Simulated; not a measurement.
The pair A = PH3 (SMILES P) (first 4 atoms), B = C3H4 (SMILES C=C=C); geometry from B3LYP-D3(BJ)/def2-TZVP.
(charge 0, multiplicity 1):
```xyz
11

P     -0.050     0.250     0.310
H      0.853    -0.833     0.447
H     -1.196    -0.563     0.492
H     -0.094     0.153    -1.107
C      0.148     1.305     3.990
C     -0.009     0.024     3.838
C     -0.168    -1.257     3.676
H      0.215     1.961     3.130
H      0.217     1.750     4.976
H     -1.156    -1.699     3.620
H      0.682    -1.925     3.594
```

Correlated levels freeze the cores. MP2 and its Hartree–Fock in aug-cc-pV(T+d)Z are density fitted.

Programs: an electronic-structure code. Each number belongs to the level named beside it.

The counterpoise-corrected interaction energy is E(AB) − E(A in the pair's basis) − E(B in the pair's basis). Total energies (hartree):

| level | AB | A in the pair's basis | B in the pair's basis |
|---|---|---|---|
| HF/aug-cc-pV(D+d)Z | -458.3533700 | -342.4777154 | -115.8770856 |
| MP2/aug-cc-pV(D+d)Z | -458.9048125 | -342.6203840 | -116.2817817 |
| HF/aug-cc-pV(T+d)Z | -458.3961066 | -342.4905170 | -115.9070624 |
| MP2/aug-cc-pV(T+d)Z | -459.0578198 | -342.6640882 | -116.3905724 |
| CCSD(T)/aug-cc-pV(D+d)Z | -458.9901296 | -342.6551365 | -116.3328802 |

Q: Work out the counterpoise-corrected interaction energy at the basis-set limit: extrapolate the MP2 correlation part as X⁻³, take Hartree–Fock from the larger set, and add the CCSD(T) − MP2 difference of aug-cc-pV(D+d)Z.

A: 
1. Differences (1 hartree = 627.509 kcal/mol): HF/aug-cc-pV(D+d)Z 0.898; MP2/aug-cc-pV(D+d)Z -1.661; HF/aug-cc-pV(T+d)Z 0.924; MP2/aug-cc-pV(T+d)Z -1.982; CCSD(T)/aug-cc-pV(D+d)Z -1.326.
2. Correlation parts, MP2 less HF: -2.559 in aug-cc-pV(D+d)Z (X = 2), -2.907 in aug-cc-pV(T+d)Z (X = 3).
3. Limit (3³·(-2.907) − 2³·(-2.559))/(3³ − 2³) = -3.053; with HF/aug-cc-pV(T+d)Z it gives -2.129.
4. CCSD(T) less MP2 in aug-cc-pV(D+d)Z: 0.335.
Result: -1.79 kcal/mol, against -1.66 at MP2/aug-cc-pV(D+d)Z. It is an estimate of this method's limit, not of the exact value.
